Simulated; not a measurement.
## MgSe in Pm-3m

```cif
data_MgSe
_chemical_formula_sum 'Mg1 Se1'
_space_group_name_H-M_alt 'Pm-3m'
_space_group_IT_number 221
_space_group_name_Hall '-P 4 2 3'
_cell_length_a 3.43298
_cell_length_b 3.43298
_cell_length_c 3.43298
_cell_angle_alpha 90.000
_cell_angle_beta 90.000
_cell_angle_gamma 90.000
loop_
_atom_site_label
_atom_site_type_symbol
_atom_site_symmetry_multiplicity
_atom_site_Wyckoff_symbol
_atom_site_fract_x
_atom_site_fract_y
_atom_site_fract_z
_atom_site_occupancy
Mg1 Mg 1 a 0.00000 0.00000 0.00000 1
Se1 Se 1 b 0.50000 0.50000 0.50000 1
```

Q: Decompose the zone-centre vibrations into irreducible representations and say which are IR or Raman active.

A: Point group m-3m, 2 atoms in the primitive cell, 6 modes. Γ = 2T1u. Acoustic: T1u. IR active: T1u. Raman active: none. Silent: none. (Labels as in phonopy's character tables, standard setting.)

The structure was relaxed: r2SCAN, not spin-polarised, no dispersion term. These elements were put into this structure type; it need not be a real phase. Analysis: spglib and pymatgen, 0.01 Å.
